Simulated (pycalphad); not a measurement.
# Effect of Cu content in Mg-Zn-Cu

Source of the numbers: pycalphad with the COST 507 light-alloy database (1999); pressure 1 atm. The data set is of 1999 and partly superseded. Phase fractions are per mole of atoms.

```tsv
alloy	liquidus (°C)	first solid	solidus (°C)	phases at 237 °C
Mg-0.33Zn-0.32Cu (at.%)	645	HCP_A3	456	HCP_A3 0.99, LAVES_C15 0.01, CUMG2 under 0.01
Mg-0.33Zn-0.42Cu (at.%)	644	HCP_A3	456	HCP_A3 0.99, CUMG2 0.01, LAVES_C15 0.01
Mg-0.33Zn-0.63Cu (at.%)	[?]	HCP_A3	456	[?]
Mg-0.33Zn-0.84Cu (at.%)	640	HCP_A3	455	HCP_A3 0.97, CUMG2 0.02, LAVES_C15 0.01
Mg-0.33Zn-1.26Cu (at.%)	637	HCP_A3	455	HCP_A3 0.96, CUMG2 0.03, LAVES_C15 0.01
Mg-0.33Zn-1.68Cu (at.%)	633	HCP_A3	455	HCP_A3 0.95, CUMG2 0.05, LAVES_C15 0.01
```

### Question
Fill in the missing entries.

### Answer

- Mg-0.33Zn-0.63Cu (at.%), liquidus (°C): 642
- Mg-0.33Zn-0.63Cu (at.%), phases at 237 °C: HCP_A3 0.98, CUMG2 0.01, LAVES_C15 0.01

Database names, with the compositions (at.%) that they take in these runs: CUMG2: Mg 67 Cu 33; LAVES_C15: Zn 33-36 Mg 33 Cu 30-33. HCP_A3 is hcp.
